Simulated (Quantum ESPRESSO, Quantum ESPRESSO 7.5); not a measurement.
## Complex bands of LiZnF3 (cubic perovskite type) under compression and tension

Wanted: energy, gap and decay constants of LiZnF3 (cubic perovskite type) over a range of lattice constants.

Method: plane-wave DFT, PBE, GBRV ultrasoft pseudopotentials, in Quantum ESPRESSO 7.5.

The structure was built from a prototype and need not be the compound's stable phase.

### Step 1. Starting point

The structure is cubic, space group Pm-3m (No. 221). Conventional cell: a = 3.714 Å, b = 3.714 Å, c = 3.714 Å, α = 90.00°, β = 90.00°, γ = 90.00°. Nearest to Li lie 12 F at 2.63 Å. F has 2 Zn at 1.86 Å nearest. Nearest to Zn lie 6 F at 1.86 Å. Farther neighbours and most contacts between anions are not listed.

Structure file:

```cif
data_structure
_symmetry_space_group_name_H-M 'Pm-3m'
_symmetry_Int_Tables_number 221
_cell_length_a 3.7140
_cell_length_b 3.7140
_cell_length_c 3.7140
_cell_angle_alpha 90.000
_cell_angle_beta 90.000
_cell_angle_gamma 90.000
_cell_volume 51.23
loop_
_atom_site_label
_atom_site_type_symbol
_atom_site_symmetry_multiplicity
_atom_site_Wyckoff_symbol
_atom_site_fract_x
_atom_site_fract_y
_atom_site_fract_z
_atom_site_occupancy
Li1 Li 1 a 0.00000 0.00000 0.00000 1
F1 F 3 c 0.50000 0.50000 0.00000 1
Zn1 Zn 1 b 0.50000 0.50000 0.50000 1
```

### Step 2. Self-consistent run, a = 3.714 Å

pwcond needs a cell whose third axis lies along the current and stands perpendicular to the other two.

Contents of a0.scf.in:

```
&control
  prefix = 'a0.scf'
  outdir = './out'
  pseudo_dir = './pseudo'
  calculation = 'scf'
  tprnfor = .true.
/
&system
  ibrav = 0
  nat = 5
  ntyp = 3
  ecutwfc = 40
  ecutrho = 200
  occupations = 'fixed'
  nbnd = 26
/
&electrons
  conv_thr = 1e-09
  mixing_beta = 0.6
  electron_maxstep = 120
/
ATOMIC_SPECIES
  Li  6.9400  li_pbe_v1.4.uspp.F.UPF
  F   18.9984  f_pbe_v1.4.uspp.F.UPF
  Zn  65.3800  zn_pbe_v1.uspp.F.UPF
CELL_PARAMETERS angstrom
  3.71400000000000 0.00000000000000 0.00000000000000
  0.00000000000000 3.71400000000000 0.00000000000000
  0.00000000000000 0.00000000000000 3.71400000000000
ATOMIC_POSITIONS crystal
  Li  0.000000000000 0.000000000000 0.000000000000
  F   0.500000000000 0.500000000000 0.000000000000
  Zn  0.500000000000 0.500000000000 0.500000000000
  F   0.500000000000 0.000000000000 0.500000000000
  F   0.000000000000 0.500000000000 0.500000000000
K_POINTS automatic
  6 6 6 0 0 0
```

The run is started by

```
$ OMP_NUM_THREADS=1 mpirun -n 2 pw.x -nk 2 -in a0.scf.in > a0.scf.out
```

What it wrote:

```text
Program PWSCF v.7.5 starts
[citation notice left out]

     Parallel version (MPI & OpenMP), running on       2 processor cores
     Number of MPI processes:                 2
     Threads/MPI process:                     1

     MPI processes distributed on     1 nodes
[...]
Current dimensions of program PWSCF are:
     Max number of different atomic species (ntypx) = 10
     Max number of k-points (npk) =  40000
     Max angular momentum in pseudopotentials (lmaxx) =  4
     Message from routine setup:
     using ibrav=0 with symmetry is DISCOURAGED, use correct ibrav instead

     K-points division:     npool     =       2
     Subspace diagonalization in iterative solution of the eigenvalue problem:
     a serial algorithm will be used

     G-vector sticks info
     --------------------
     sticks:   dense  smooth     PW     G-vecs:    dense   smooth      PW
     Sum         777     621    193                16519    11753    2103

     Using Slab Decomposition

     bravais-lattice index     =            0
     lattice parameter (alat)  =       7.0184  a.u.
     unit-cell volume          =     345.7182 (a.u.)^3
     number of atoms/cell      =            5
     number of atomic types    =            3
     number of electrons       =        44.00
     number of Kohn-Sham states=           26
     kinetic-energy cutoff     =      40.0000  Ry
     charge density cutoff     =     200.0000  Ry
     scf convergence threshold =      1.0E-09
     mixing beta               =       0.6000
     number of iterations used =            8  plain     mixing
     Exchange-correlation= SLA  PW   PBE  PBE
                           (   1   4   3   4   0   0   0)

     celldm(1)=   7.018443  celldm(2)=   0.000000  celldm(3)=   0.000000
     celldm(4)=   0.000000  celldm(5)=   0.000000  celldm(6)=   0.000000

     crystal axes: (cart. coord. in units of alat)
               a(1) = (   1.000000   0.000000   0.000000 )
               a(2) = (   0.000000   1.000000   0.000000 )
               a(3) = (   0.000000   0.000000   1.000000 )

     reciprocal axes: (cart. coord. in units 2 pi/alat)
               b(1) = (  1.000000  0.000000  0.000000 )
               b(2) = (  0.000000  1.000000  0.000000 )
               b(3) = (  0.000000  0.000000  1.000000 )

     PseudoPot. # 1 for Li read from file:
     ./pseudo/li_pbe_v1.4.uspp.F.UPF
     Pseudo is Ultrasoft, Zval =  3.0
     Generated by new atomic code, or converted to UPF format
     Using radial grid of  751 points,  5 beta functions with:
                l(1) =   0
                l(2) =   0
                l(3) =   0
                l(4) =   1
                l(5) =   1
     Q(r) pseudized with 10 coefficients,  rinner =    1.150   1.150   1.150

     PseudoPot. # 2 for F  read from file:
     ./pseudo/f_pbe_v1.4.uspp.F.UPF
     Pseudo is Ultrasoft, Zval =  7.0
     Generated by new atomic code, or converted to UPF format
     Using radial grid of  799 points,  4 beta functions with:
                l(1) =   0
                l(2) =   0
                l(3) =   1
                l(4) =   1
     Q(r) pseudized with  8 coefficients,  rinner =    0.950   0.950   0.950

     PseudoPot. # 3 for Zn read from file:
     ./pseudo/zn_pbe_v1.uspp.F.UPF
     Pseudo is Ultrasoft, Zval = 20.0
     Generated by new atomic code, or converted to UPF format
     Using radial grid of  943 points,  6 beta functions with:
                l(1) =   0
                l(2) =   0
                l(3) =   1
                l(4) =   1
                l(5) =   2
                l(6) =   2
     Q(r) pseudized with  8 coefficients,  rinner =    1.100   1.100   1.100
                                                       1.100   1.100

     atomic species   valence    mass     pseudopotential
     Li                3.00     6.94000     Li( 1.00)
     F                 7.00    18.99840     F ( 1.00)
     Zn               20.00    65.38000     Zn( 1.00)

     48 Sym. Ops., with inversion, found

   Cartesian axes

     site n.     atom                  positions (alat units)
         1        Li     tau(   1) = (   0.0000000   0.0000000   0.0000000  )
         2        F      tau(   2) = (   0.5000000   0.5000000   0.0000000  )
         3        Zn     tau(   3) = (   0.5000000   0.5000000   0.5000000  )
         4        F      tau(   4) = (   0.5000000   0.0000000   0.5000000  )
         5        F      tau(   5) = (   0.0000000   0.5000000   0.5000000  )

     number of k points=    20
                       cart. coord. in units 2pi/alat
        k(    1) = (   0.0000000   0.0000000   0.0000000), wk =   0.0092593
        k(    2) = (   0.0000000   0.0000000   0.1666667), wk =   0.0555556
        k(    3) = (   0.0000000   0.0000000   0.3333333), wk =   0.0555556
        k(    4) = (   0.0000000   0.0000000  -0.5000000), wk =   0.0277778
        k(    5) = (   0.0000000   0.1666667   0.1666667), wk =   0.1111111
        k(    6) = (   0.0000000   0.1666667   0.3333333), wk =   0.2222222
        k(    7) = (   0.0000000   0.1666667  -0.5000000), wk =   0.1111111
        k(    8) = (   0.0000000   0.3333333   0.3333333), wk =   0.1111111
        k(    9) = (   0.0000000   0.3333333  -0.5000000), wk =   0.1111111
        k(   10) = (   0.0000000  -0.5000000  -0.5000000), wk =   0.0277778
[...]
k(   20) = (  -0.5000000  -0.5000000  -0.5000000), wk =   0.0092593

     Dense  grid:    16519 G-vectors     FFT dimensions: (  32,  32,  32)

     Smooth grid:    11753 G-vectors     FFT dimensions: (  30,  30,  30)

     Estimated max dynamical RAM per process >      45.55 MB

     Estimated total dynamical RAM >      87.07 MB

     Initial potential from superposition of free atoms

     starting charge      43.5491, renormalised to      44.0000
     Starting wfcs are   30 randomized atomic wfcs

     total cpu time spent up to now is        0.7 secs

     per-process dynamical memory:    26.0 Mb

     Self-consistent Calculation

     iteration #  1     ecut=    40.00 Ry     beta= 0.60
     Davidson diagonalization with overlap
     ethr =  1.00E-02,  avg # of iterations =  2.0

     total cpu time spent up to now is        0.9 secs

     total energy              =    -621.90845643 Ry
     estimated scf accuracy    <       0.54598967 Ry

     iteration #  2     ecut=    40.00 Ry     beta= 0.60
[...]
total energy              =    -622.10403736 Ry
     estimated scf accuracy    <       0.38574642 Ry

     iteration #  3     ecut=    40.00 Ry     beta= 0.60
[...]
total energy              =    -622.16834728 Ry
     estimated scf accuracy    <       0.00432768 Ry

     iteration #  4     ecut=    40.00 Ry     beta= 0.60
[...]
total energy              =    -622.16931954 Ry
     estimated scf accuracy    <       0.00114060 Ry

     iteration #  5     ecut=    40.00 Ry     beta= 0.60
[...]
total energy              =    -622.16968243 Ry
     estimated scf accuracy    <       0.00017687 Ry

     iteration #  6     ecut=    40.00 Ry     beta= 0.60
[...]
total energy              =    -622.16968212 Ry
     estimated scf accuracy    <       0.00002777 Ry

     iteration #  7     ecut=    40.00 Ry     beta= 0.60
[...]
total energy              =    -622.16968961 Ry
     estimated scf accuracy    <       0.00000023 Ry

     iteration #  8     ecut=    40.00 Ry     beta= 0.60
[...]
total energy              =    -622.16968963 Ry
     estimated scf accuracy    <       0.00000005 Ry

     iteration #  9     ecut=    40.00 Ry     beta= 0.60
[...]
End of self-consistent calculation

          k = 0.0000 0.0000 0.0000 (  1419 PWs)   bands (ev):

  -116.2876 -70.5406 -70.5406 -70.5406 -40.0954 -17.7851 -16.5881 -16.5881
    -0.3120  -0.3120  -0.3120   2.3769   2.3769   2.3769   2.5428   2.5428
     2.5428   2.7153   2.7153   2.7153   3.0551   3.0551   9.5630  14.7416
    17.3041  17.3042

          k = 0.0000 0.0000 0.1667 (  1450 PWs)   bands (ev):

  -116.2876 -70.5407 -70.5406 -70.5406 -40.0953 -17.7094 -16.6363 -16.5846
    -0.6108  -0.2357  -0.2357   1.8015   1.8015   1.9691   2.3787   2.4766
     2.6512   2.6512   3.0554   3.1443   3.1443   3.8623  10.0485  15.0289
    15.8967  17.1475

          k = 0.0000 0.0000 0.3333 (  1458 PWs)   bands (ev):

  -116.2876 -70.5409 -70.5406 -70.5406 -40.0950 -17.5261 -16.7644 -16.5775
    -1.1531  -0.0297  -0.0297   1.2059   1.2059   1.3855   2.3479   2.3824
     2.6721   2.6721   3.0559   3.5911   3.5911   4.5343  11.1888  14.1261
    16.1447  16.8455

          k = 0.0000 0.0000-0.5000 (  1462 PWs)   bands (ev):

  -116.2876 -70.5410 -70.5406 -70.5406 -40.0949 -17.4007 -16.8619 -16.5740
    -1.4006   0.1399   0.1399   0.9005   0.9005   1.1818   2.2852   2.3842
     2.6815   2.6815   3.0561   3.7565   3.7565   4.7679  12.1947  13.0744
    16.7003  16.7019

          k = 0.0000 0.1667 0.1667 (  1460 PWs)   bands (ev):

  -116.2876 -70.5407 -70.5407 -70.5406 -40.0951 -17.6352 -16.6529 -16.6086
    -0.6872  -0.4401  -0.1619   1.1970   1.7204   1.9254   2.0575   2.2244
     2.6501   3.1481   3.1506   3.1508   3.4615   4.3193  10.4726  15.3044
    15.6136  16.4097

          k = 0.0000 0.1667 0.3333 (  1480 PWs)   bands (ev):

  -116.2876 -70.5409 -70.5407 -70.5406 -40.0949 -17.4548 -16.7623 -16.6115
    -1.1997  -0.3905   0.0381   0.5434   1.2113   1.7133   1.8643   2.2045
     2.6445   3.1595   3.4516   3.5935   3.5956   5.0073  11.5222  14.2693
    15.9401  16.5606

[...]
highest occupied, lowest unoccupied level (ev):     6.5626    9.5630

!    total energy              =    -622.16968964 Ry
     estimated scf accuracy    <          1.8E-10 Ry

     The total energy is the sum of the following terms:
     one-electron contribution =    -565.42176446 Ry
     hartree contribution      =     302.41840054 Ry
     xc contribution           =     -74.34361736 Ry
     ewald contribution        =    -284.82270837 Ry

     convergence has been achieved in   9 iterations

     Forces acting on atoms (cartesian axes, Ry/au):

     atom    1 type  1   force =     0.00000000    0.00000000    0.00000000
     atom    2 type  2   force =     0.00000000    0.00000000    0.00000000
     atom    3 type  3   force =     0.00000000    0.00000000    0.00000000
     atom    4 type  2   force =     0.00000000    0.00000000    0.00000000
     atom    5 type  2   force =     0.00000000    0.00000000    0.00000000

     Total force =     0.000000     Total SCF correction =     0.000000

[...]
=------------------------------------------------------------------------------=
   JOB DONE.
=------------------------------------------------------------------------------=
```

Elapsed: 3.3 s, on 2 MPI ranks of AMD EPYC 9R45, shared host; peak memory 0.19 GiB; 6.2 s of CPU time.

Read from the output:

| Quantity | Value |
| --- | --- |
| free energy | -8465.0499 eV |
| valence top, on the run's zero | 6.563 eV |
| conduction bottom, on the run's zero | 9.563 eV |
| gap by band count | 3.000 eV |

[end of part 1 of 4]

[Logs are printed without paths, hosts, clocks, repeated set-up lines and the standing remarks that a program may print on its own settings, such as how far it seeks lower states.]

[Hosts, paths, dates, database ids (printed as entryN), source tags and the programs' standing remarks are cut or masked in the printed files.]

[Maps of the electrostatic potential energy from the unnamed code leave out the sawtooth potential of an applied field or a dipole correction, so their vacuum need not be flat; planar profiles and work functions include it.]
